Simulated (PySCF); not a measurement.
All values below come from PBE-D3(BJ)/def2-TZVPD // CAM-B3LYP-D3(BJ)/def2-TZVPD (PySCF). Isolated molecules, 0 K electronic values unless said otherwise. One relaxed conformer stands for a flexible species; it need not be the lowest. 

Reference species (SMILES): `[O-][SiH2]F` (charge -1, multiplicity 1).

- HOMO = -0.18 eV

Changed species: `CC(C)[SiH2][O-]` (C–C–Si–O torsion 62°) (X = isopropyl, proton removed; the reference has X = fluoro, proton removed).

Q: What does the change do to the HOMO?

A: the HOMO rises by 0.08 eV, to -0.10 eV.
